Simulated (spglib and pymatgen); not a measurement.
Space group F-43m (No. 216); a = b = c = 8.0773 Å, α = β = γ = 90.00°

```csv
atom,site,symmetry,x,y,z
La,4d,-43m,0.7500,0.7500,0.7500
Nd,4a,-43m,0.0000,0.0000,0.0000
Al,16e,.3m,0.3751,0.3751,0.3751
```

### Question
Expand the sites to the full conventional cell.

### Answer
24 atoms, in fractional coordinates:

| atom | x | y | z |
|---|---|---|---|
| La | 0.2500 | 0.2500 | 0.7500 |
| La | 0.2500 | 0.7500 | 0.2500 |
| La | 0.7500 | 0.2500 | 0.2500 |
| La | 0.7500 | 0.7500 | 0.7500 |
| Nd | 0.0000 | 0.0000 | 0.0000 |
| Nd | 0.0000 | 0.5000 | 0.5000 |
| Nd | 0.5000 | 0.0000 | 0.5000 |
| Nd | 0.5000 | 0.5000 | 0.0000 |
| Al | 0.1249 | 0.1249 | 0.3751 |
| Al | 0.1249 | 0.3751 | 0.1249 |
| Al | 0.1249 | 0.6249 | 0.8751 |
| Al | 0.1249 | 0.8751 | 0.6249 |
| Al | 0.3751 | 0.1249 | 0.1249 |
| Al | 0.3751 | 0.3751 | 0.3751 |
| Al | 0.3751 | 0.6249 | 0.6249 |
| Al | 0.3751 | 0.8751 | 0.8751 |
| Al | 0.6249 | 0.1249 | 0.8751 |
| Al | 0.6249 | 0.3751 | 0.6249 |
| Al | 0.6249 | 0.6249 | 0.3751 |
| Al | 0.6249 | 0.8751 | 0.1249 |
| Al | 0.8751 | 0.1249 | 0.6249 |
| Al | 0.8751 | 0.3751 | 0.8751 |
| Al | 0.8751 | 0.6249 | 0.1249 |
| Al | 0.8751 | 0.8751 | 0.3751 |

Coordinates from mp-1222785 of the Materials Project (computed, not measured). (spglib and pymatgen; tolerance 0.01 Å.)
